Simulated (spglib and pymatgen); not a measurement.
Simulated powder pattern, Cu Kα, λ = 1.54184 Å (kinematic, ideal powder, no thermal factors, no anomalous dispersion; the 14 strongest lines at most, above 1 %, up to 2θ = 90°):

```csv
2θ (°),I/Imax (%)
25.22,100
29.75,62
39.39,54
41.38,27
50.13,31
51.79,17
52.80,13
60.87,19
61.78,13
66.09,15
67.82,14
77.10,9.2
81.85,8.2
83.46,8.4
```

### Question
To which candidate does the pattern belong?
A) La2(TlSn)3, Pmmm (No. 47), a = 4.7894 Å, b = 4.8203 Å, c = 9.8075 Å, α = β = γ = 90.00°
B) TlSnI3, Cmcm (No. 63), a = 4.6103 Å, b = 15.0917 Å, c = 11.7908 Å, α = β = γ = 90.00°
C) CsTlF3, Fm-3m (No. 225), a = b = c = 9.5600 Å, α = β = γ = 90.00°
D) Tl2SnF6, P-3m1 (No. 164), a = b = 6.0064 Å, c = 4.8076 Å, α = β = 90.00°, γ = 120.00°

### Answer
D, Tl2SnF6, P-3m1 (No. 164), a = b = 6.0064 Å, c = 4.8076 Å, α = β = 90.00°, γ = 120.00°

Other candidates: TlSnI3, DFT-relaxed, Materials Project mp-1205533; La2(TlSn)3, DFT-relaxed, Materials Project mp-1223249; CsTlF3, DFT-relaxed, Materials Project mp-1078203.

Structure: Materials Project mp-10401, relaxed with DFT. (spglib and pymatgen; tolerance 0.01 Å.)
